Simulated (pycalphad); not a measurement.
Source of the numbers: pycalphad with the COST 507 light-alloy database (1999); pressure 1 atm. The data set is of 1999 and partly superseded. Amounts are mole fractions of atoms.

Give the equilibrium state of Al-7.36Zn-6.64Sn (at.%) at 620 K.


```
T = 620.00 K, P = 101325 Pa, N = 1 mol of atoms
G = -23218 J/mol, H = 10226 J/mol, S = 53.94 J/(mol K)  (SER reference)
chemical potentials (J/mol): Al -21203, Zn -33048, Sn -38423
phase             fraction      x(Al)      x(Zn)      x(Sn)
FCC_A1              0.9081     0.9394     0.0603   0.000231
LIQUID              0.0919     0.0751     0.2046     0.7203
```

Give the equilibrium state of Al-7.36Zn-6.64Sn (at.%) at 460 K.


```
T = 460.00 K, P = 101325 Pa, N = 1 mol of atoms
G = -15267 J/mol, H = 4790 J/mol, S = 43.60 J/(mol K)  (SER reference)
chemical potentials (J/mol): Al -14126, Zn -20143, Sn -24633
phase             fraction      x(Al)      x(Zn)      x(Sn)
FCC_A1              0.9057     0.9489     0.0510   1.58e-05
BCT_A5              0.0672     0.0058     0.0058     0.9884
HCP_ZN              0.0271     0.0054     0.9942   0.000396
```

FCC_A1 is fcc; HCP_ZN is hcp (Zn); BCT_A5 is bct (Sn).
